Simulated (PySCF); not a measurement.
Gas-phase reaction: 3 i-Si4H10 + 4 O = 2 SiO2 + 5 Si2H6

Computed with PySCF and rigid-rotor harmonic-oscillator thermochemistry at 1 bar. † marks an energy on the PBE0/def2-TZVP geometry and frequencies; other levels use their own. CCSD(T) freezes the core. 6-31G* has spherical d functions here. Open shells (unrestricted): O (multiplicity 3, electronic degeneracy 9); the rest are closed-shell singlets. Spin-orbit splitting is ignored; it lowers the true energy and changes the entropy of O. B3LYP is the form with VWN-RPA correlation. CCSD(T) isn't extrapolated to the basis-set limit. The harmonic model lacks anharmonicity and excited electronic states, which grow with temperature; levels with a mode under 35 cm⁻¹ are left out. Internal rotation in i-Si4H10, Si2H6 is treated as a harmonic vibration of one conformer, which makes the entropy rough. Warning, large T1 diagnostic: SiO2 (CCSD(T)/def2-SVP†).

ΔH° and ΔS° at 298 K: B3LYP/6-31G* -1498 kJ, -43 J/K; B3LYP/def2-TZVP† -1622 kJ, -41 J/K; BLYP/def2-TZVP† -1764 kJ, -41 J/K; CCSD(T)/def2-SVP† -1346 kJ, -41 J/K.

With the heat capacities included, give log10 K (1 bar) at 600, 1200, 1400, 1800, 2500 K from B3LYP/6-31G*, B3LYP/def2-TZVP†, BLYP/def2-TZVP†, CCSD(T)/def2-SVP†.


```json
[
 {"T (K)": "600", "B3LYP/6-31G*": "127.6", "B3LYP/def2-TZVP†": "138.4", "BLYP/def2-TZVP†": "150.8", "CCSD(T)/def2-SVP†": "114.4"},
 {"T (K)": "1200", "B3LYP/6-31G*": "61.0", "B3LYP/def2-TZVP†": "66.5", "BLYP/def2-TZVP†": "72.7", "CCSD(T)/def2-SVP†": "54.5"},
 {"T (K)": "1400", "B3LYP/6-31G*": "51.4", "B3LYP/def2-TZVP†": "56.1", "BLYP/def2-TZVP†": "61.4", "CCSD(T)/def2-SVP†": "45.8"},
 {"T (K)": "1800", "B3LYP/6-31G*": "38.4", "B3LYP/def2-TZVP†": "42.1", "BLYP/def2-TZVP†": "46.2", "CCSD(T)/def2-SVP†": "34.1"},
 {"T (K)": "2500", "B3LYP/6-31G*": "25.5", "B3LYP/def2-TZVP†": "28.2", "BLYP/def2-TZVP†": "31.1", "CCSD(T)/def2-SVP†": "22.4"}
]
```
